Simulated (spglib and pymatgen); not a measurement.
Space group P-1 (No. 2); a = 6.324 Å, b = 6.369 Å, c = 6.542 Å, α = 99.84°, β = 98.50°, γ = 99.62°

| atom | site | symmetry | x | y | z |
|---|---|---|---|---|---|
| Y | 2i | 1 | 0.3030 | 0.1347 | 0.6093 |
| Y | 2i | 1 | 0.6125 | 0.3004 | 0.1342 |
| Zr | 1a | -1 | 0.0000 | 0.0000 | 0.0000 |
| Zr | 2i | 1 | 0.1511 | 0.6026 | 0.3291 |
| O | 2i | 1 | 0.4136 | 0.5831 | 0.1793 |
| O | 2i | 1 | 0.1713 | 0.4300 | 0.5742 |
| O | 2i | 1 | 0.5893 | 0.1883 | 0.4347 |
| O | 2i | 1 | 0.9766 | 0.3215 | 0.1161 |
| O | 2i | 1 | 0.0785 | 0.9132 | 0.3048 |
| O | 2i | 1 | 0.3139 | 0.0666 | 0.9410 |

Problem. With the formal charges Y +3, Zr +4, O -2, give the electrostatic site potentials and the Ewald energy per formula unit.

Solution. Ewald energy -711.80 eV per Y4Zr3O12 (-68678 kJ/mol). Potentials: Y (2i at 0.303, 0.135, 0.609) -31.54 V, Y (2i at 0.613, 0.300, 0.134) -31.88 V, Zr (1a) -41.66 V, Zr (2i) -41.14 V, O (2i at 0.414, 0.583, 0.179) 22.07 V, O (2i at 0.171, 0.430, 0.574) 23.74 V, O (2i at 0.589, 0.188, 0.435) 22.34 V, O (2i at 0.977, 0.322, 0.116) 23.21 V, O (2i at 0.079, 0.913, 0.305) 23.27 V, O (2i at 0.314, 0.067, 0.941) 22.19 V (zero of potential: the cell average). This is the point-charge term alone, without repulsion, polarisation or covalency.

Coordinates from mp-1216160 of the Materials Project (computed, not measured). By spglib and pymatgen, symprec 0.01 Å.
